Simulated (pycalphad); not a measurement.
Effect of Fe content in Mg-Fe

Source of the numbers: pycalphad with the COST 507 light-alloy database (1999); pressure 1 atm. No gas phase is included, though pure Mg would boil below 1245 °C. These are 1990s assessments: newer ones move some temperatures and phases. Amounts are mole fractions of atoms. Kinetics are ignored, which matters at the lower temperatures.

```csv
alloy,liquidus (°C),first solid,solidus (°C),phases at 127 °C
Mg-0.11Fe (at.%),963,FCC_A1,650,"HCP_A3 1.00, BCC_A2 under 0.01"
Mg-0.23Fe (at.%),1095,FCC_A1,650,"HCP_A3 1.00, BCC_A2 under 0.01"
Mg-0.46Fe (at.%),1245,FCC_A1,650,"HCP_A3 1.00, BCC_A2 under 0.01"
```

FCC_A1 is fcc; BCC_A2 is bcc; HCP_A3 is hcp.
